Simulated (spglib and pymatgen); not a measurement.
```
CELL_PARAMETERS angstrom
      3.87690     0.00000     0.00000
      0.00000     3.87690     0.00000
      0.00000     0.00000     3.87690
ATOMIC_POSITIONS crystal
  Zn 0.00000 0.00000 0.00000
  Pd 0.00000 0.50000 0.50000
  Pd 0.50000 0.00000 0.50000
  Pd 0.50000 0.50000 0.00000
```

Problem. Give the reciprocal lattice vectors (with 2π) and the volume of the Brillouin zone.

Solution. rows in 1/Å:
```
1.6207  0.0000  0.0000
0.0000  1.6207  0.0000
0.0000  0.0000  1.6207
```

Zone volume 4.257 Å⁻³.

Problem. How many irreducible k-points remain of a Γ-centred 6×6×6 mesh, with time reversal?

Solution. 20 of 216.

Structure: Materials Project mp-1187913, relaxed with DFT. By spglib and pymatgen, symprec 0.01 Å.
